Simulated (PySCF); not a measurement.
Gas-phase reaction: Ge(CH3)4 → GeH4 + 2 C2H4

Computed with PySCF (xtb for GFN2) and rigid-rotor harmonic-oscillator thermochemistry at 1 bar. † marks an energy on the PBE0/def2-TZVP geometry and frequencies; other levels use their own. CCSD(T) freezes the core. All species are closed-shell singlets. B3LYP is the form with VWN-RPA correlation. Ge: all electrons, no relativistic terms. CCSD(T) isn't extrapolated to the basis-set limit. The harmonic model lacks anharmonicity and excited electronic states, which grow with temperature; levels with a mode under 35 cm⁻¹ are left out. Internal rotation in Ge(CH3)4 is treated as a harmonic vibration of one conformer, which makes the entropy rough.

```json
[
 {"level": "B3LYP/def2-TZVP†", "ΔE electronic, kJ": "287", "ΔH°(298 K), kJ": "253", "ΔS°(298 K), J/K": "277", "ΔG°(1800 K), kJ": "-204"},
 {"level": "BLYP/def2-TZVP†", "ΔE electronic, kJ": "258", "ΔH°(298 K), kJ": "224", "ΔS°(298 K), J/K": "277", "ΔG°(1800 K), kJ": "-233"},
 {"level": "CCSD(T)/def2-SVP†", "ΔE electronic, kJ": "299", "ΔH°(298 K), kJ": "264", "ΔS°(298 K), J/K": "277", "ΔG°(1800 K), kJ": "-193"},
 {"level": "GFN2-xTB", "ΔE electronic, kJ": "243", "ΔH°(298 K), kJ": "206", "ΔS°(298 K), J/K": "266", "ΔG°(1800 K), kJ": "-234"},
 {"level": "HF/def2-TZVP†", "ΔE electronic, kJ": "265", "ΔH°(298 K), kJ": "231", "ΔS°(298 K), J/K": "277", "ΔG°(1800 K), kJ": "-226"},
 {"level": "PBE/def2-SVP", "ΔE electronic, kJ": "327", "ΔH°(298 K), kJ": "292", "ΔS°(298 K), J/K": "276", "ΔG°(1800 K), kJ": "-162"},
 {"level": "PBE/def2-TZVP†", "ΔE electronic, kJ": "326", "ΔH°(298 K), kJ": "291", "ΔS°(298 K), J/K": "277", "ΔG°(1800 K), kJ": "-166"},
 {"level": "PBE0/def2-TZVP", "ΔE electronic, kJ": "347", "ΔH°(298 K), kJ": "313", "ΔS°(298 K), J/K": "277", "ΔG°(1800 K), kJ": "-144"}
]
```
ΔH° is lowest at GFN2-xTB and highest at PBE0/def2-TZVP. No reference value is set beside these.
